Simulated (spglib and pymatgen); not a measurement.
```cif
data_As4CrFe
_chemical_formula_sum 'Cr1 Fe1 As4'
_space_group_name_H-M_alt 'P2/m'
_space_group_IT_number 10
_space_group_name_Hall '-P 2y'
_cell_length_a 5.44679
_cell_length_b 2.91644
_cell_length_c 6.18074
_cell_angle_alpha 90.000
_cell_angle_beta 90.053
_cell_angle_gamma 90.000
loop_
_space_group_symop_operation_xyz
  'x, y, z'
  '-x, -y, -z'
  '-x, y, -z'
  'x, -y, z'
loop_
_atom_site_label
_atom_site_type_symbol
_atom_site_symmetry_multiplicity
_atom_site_Wyckoff_symbol
_atom_site_fract_x
_atom_site_fract_y
_atom_site_fract_z
_atom_site_occupancy
Cr1 Cr 1 h 0.50000 0.50000 0.50000 1
Fe1 Fe 1 a 0.00000 0.00000 0.00000 1
As1 As 2 n 0.31640 0.50000 0.12850 1
As2 As 2 m 0.16758 0.00000 0.64381 1
```

Task: Compute the powder pattern for Ag Kα radiation (λ = 0.560885 Å).

Result: Simulated powder pattern, Ag Kα, λ = 0.560885 Å (kinematic, ideal powder, no thermal factors, no anomalous dispersion; the 30 strongest lines at most, above 1 %, up to 2θ = 30°):

| 2θ (°) | I/Imax (%) | hkl |
|---|---|---|
| 11.97 | 55 | (-1 0 2) |
| 11.98 | 64 | (102) |
| 12.21 | 12 | (011) |
| 12.52 | 91 | (110) |
| 12.92 | 28 | (-2 0 1) |
| 12.93 | 19 | (201) |
| 13.57 | 100 | (111)+(-1 1 1) |
| 15.77 | 8.6 | (-2 0 2) |
| 16.73 | 23 | (-1 0 3) |
| 16.74 | 12 | (103) |
| 17.02 | 27 | (-2 1 1) |
| 17.03 | 40 | (211) |
| 18.52 | 18 | (-3 0 1) |
| 18.53 | 28 | (301) |
| 19.19 | 59 | (013) |
| 19.29 | 31 | (-2 1 2) |
| 19.30 | 22 | (212) |
| 20.10 | 12 | (113) |
| 20.97 | 13 | (310) |
| 22.18 | 25 | (020) |
| 23.46 | 9.1 | (-3 1 2) |
| 24.10 | 12 | (204) |
| 25.28 | 29 | (122)+(-1 2 2) |
| 25.75 | 13 | (-2 2 1)+(221) |
| 27.91 | 9.0 | (-1 2 3) |
| 28.32 | 9.1 | (-4 1 2) |
| 28.34 | 13 | (412) |
| 29.05 | 13 | (321) |
| 29.77 | 16 | (-3 1 4) |
| 29.80 | 18 | (314)+(-2 2 3) |

Coordinates from mp-1226236 of the Materials Project (computed, not measured). Analysis: spglib and pymatgen, 0.01 Å.
